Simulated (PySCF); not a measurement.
Gas-phase reaction: C2F4 + 4 F → 2 CF4

Computed with PySCF and rigid-rotor harmonic-oscillator thermochemistry at 1 bar. The comparison is the NASA 1993 polynomial table, which mixes measured and estimated data. After a fit of one offset per element over all species, the range-separated, M06-2X, PBE0/def2-QZVP and CCSD(T)/def2-TZVPP enthalpies, where run, lie to one side of the table for C2F4 (-34 kJ/mol): a fault of the table's entry, another state or a shared error of the levels is possible; this was not checked at source. † marks an energy on the PBE0/def2-TZVP geometry and frequencies; other levels use their own. Open shells (unrestricted): F (multiplicity 2); the rest are closed-shell singlets. Spin-orbit splitting is ignored; it lowers the true energy and changes the entropy of F. The table's entry may be an old estimate for C2F4 (not checked at source).

PBE0/def2-SVP† gives ΔH°(298 K) = -1559.0 kJ.

Question: What does PBE0/def2-TZVP give, and where does the table lie?

Answer: PBE0/def2-TZVP: -1493.8 kJ. Table: -1525.2 kJ.
